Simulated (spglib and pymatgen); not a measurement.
**YSi$_{3}$Ni$_{5}$: one structure**

Space group Pnma (No. 62); a = 18.5797 Å, b = 3.7631 Å, c = 6.5816 Å, α = 90.00°, β = 90.00°, γ = 90.00°

```json
[
 {"atom": "Y", "site": "4c", "symmetry": ".m.", "x": "0.1439", "y": "0.2500", "z": "0.8772"},
 {"atom": "Si", "site": "4c", "symmetry": ".m.", "x": "0.0739", "y": "0.7500", "z": "0.1568"},
 {"atom": "Si", "site": "4c", "symmetry": ".m.", "x": "0.2369", "y": "0.2500", "z": "0.3781"},
 {"atom": "Si", "site": "4c", "symmetry": ".m.", "x": "0.4142", "y": "0.2500", "z": "0.0795"},
 {"atom": "Ni", "site": "4c", "symmetry": ".m.", "x": "0.4945", "y": "0.2500", "z": "0.3660"},
 {"atom": "Ni", "site": "4c", "symmetry": ".m.", "x": "0.0152", "y": "0.2500", "z": "0.6152"},
 {"atom": "Ni", "site": "4c", "symmetry": ".m.", "x": "0.1149", "y": "0.2500", "z": "0.3564"},
 {"atom": "Ni", "site": "4c", "symmetry": ".m.", "x": "0.2936", "y": "0.2500", "z": "0.0692"},
 {"atom": "Ni", "site": "4c", "symmetry": ".m.", "x": "0.1994", "y": "0.7500", "z": "0.1855"}
]
```

Task: Which lines does a powder of this crystal give with Mo Kα radiation (λ = 0.71073 Å)?

Result: Simulated powder pattern, Mo Kα, λ = 0.71073 Å (kinematic, ideal powder, no thermal factors, no anomalous dispersion; the 30 strongest lines at most, above 1 %, up to 2θ = 45°):

```csv
2θ (°),I/Imax (%),hkl
13.18,5.0,(600)
16.59,13,(502)
16.60,6.5,(701)
16.66,7.8,(511)
17.09,28,(610)
17.78,100,(312)
18.20,5.1,(611)
18.68,8.6,(801)
19.16,5.1,(203)
19.81,6.2,(702)
19.86,11,(512)
20.72,10,(810)
21.64,4.1,(811)
21.73,5.7,(113)
21.77,34,(020)
22.05,3.9,(10 0 0)
22.63,10,(712)
23.45,11,(902)
24.30,4.0,(513)
24.63,5.1,(10 1 0)
24.95,11,(004)
27.50,5.9,(522)
27.63,4.1,(214)
28.84,4.7,(821)
29.50,5.1,(11 1 2)
31.07,4.9,(10 1 3)
32.21,8.0,(922)
32.74,4.4,(11 1 3)
33.35,8.5,(024)
35.95,11,(332)
```

Structure: Materials Project mp-21661, relaxed with DFT. Worked out with spglib and pymatgen to 0.01 Å.
